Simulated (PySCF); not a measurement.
Gas-phase reaction: SnH₃F + 4 SnF₃ + 2 HF → 5 SnHF₃

Energies from PySCF, thermal terms from the rigid-rotor harmonic-oscillator model, ideal gas at 1 bar. † marks an energy on the PBE0/def2-TZVP geometry and frequencies; other levels use their own. MP2 freezes the core. Open shells (unrestricted): SnF₃ (multiplicity 2); the rest are closed-shell singlets. Sn: scalar-relativistic def2 core potential, no spin-orbit coupling. SnH₃F, SnF₃, SnHF₃: computed as isolated molecules; such fragments, hydroxides, amides, oligomers or adducts are transient or little studied in the gas. MP2 isn't extrapolated to the basis-set limit.

| level | ΔH°(298 K), kJ |
|---|---|
| M06-2X/def2-TZVP† | ? |
| MP2/def2-SVP† | -475 |
| PBE0/def2-QZVP† | -404 |
| PBE0/def2-SVP† | ? |
| PBE0/def2-TZVP | ? |
| LDA/def2-TZVP† | -446 |

Q: Complete the blanks.

A: 
- M06-2X/def2-TZVP†, ΔH°(298 K), kJ: -442
- PBE0/def2-SVP†, ΔH°(298 K), kJ: -403
- PBE0/def2-TZVP, ΔH°(298 K), kJ: -410
